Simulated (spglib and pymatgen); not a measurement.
Space group F-43m (No. 216); a = b = c = 6.892 Å, α = β = γ = 90.00°

```json
[
 {"atom": "Er", "site": "4a", "symmetry": "-43m", "x": "0.0000", "y": "0.0000", "z": "0.0000"},
 {"atom": "Mn", "site": "4d", "symmetry": "-43m", "x": "0.7500", "y": "0.7500", "z": "0.7500"},
 {"atom": "Ni", "site": "16e", "symmetry": ".3m", "x": "0.3758", "y": "0.3758", "z": "0.3758"}
]
```

All Mn atoms are moved by 0.15 Å along [110], the rest is kept.

### Question
What space group results, and how do the sites split?

### Answer
Monoclinic, point group m (order 2, from 24), Pearson symbol mS12. (No energy is implied.) Sites in one of the equivalent settings:

Space group Cm (No. 8); a = 8.441 Å, b = c = 4.874 Å, α = γ = 90.00°, β = 125.26°

```
atom  site  symmetry       x       y       z
----  ----  --------  ------  ------  ------
Er      2a         m  0.0000  0.0000  0.0000
Mn      2a         m  0.2500  0.5000  0.2192
Ni      4b         1  0.6242  0.2483  0.6242
Ni      2a         m  0.3758  0.0000  0.6242
Ni      2a         m  0.3758  0.0000  0.1275
```

Coordinates from mp-1077334 of the Materials Project (computed, not measured). (spglib and pymatgen; tolerance 0.01 Å.)
